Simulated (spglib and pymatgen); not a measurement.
Ti₃Nb₃Sn₂: trigonal, a = 7.4702 Å, b = 7.4702 Å, c = 9.1414 Å, α = 90.00°, β = 90.00°, γ = 120.00°.

Task: Give the spacings of the planes (0 -1 3) and (031) and the angle between them.

Result: d(0 -1 3) = 2.757 Å, d(031) = 2.099 Å, angle between normals 101.9°; both lie in the zone [-1 0 0].

Task: Give the spacings of the planes (-2 3 1) and (2 -1 1) and the angle between them.

Result: d(-2 3 1) = 2.362 Å, d(2 -1 1) = 3.458 Å, angle between normals 119.2°; both lie in the zone [1 1 -1].

Task: Give the spacings of the planes (323) and (1 3 -1) and the angle between them.

Result: d(323) = 1.334 Å, d(1 3 -1) = 1.761 Å, angle between normals 43.1°; both lie in the zone [-11 6 7].

Coordinates from mp-1217094 of the Materials Project (computed, not measured). Worked out with spglib and pymatgen to 0.01 Å.
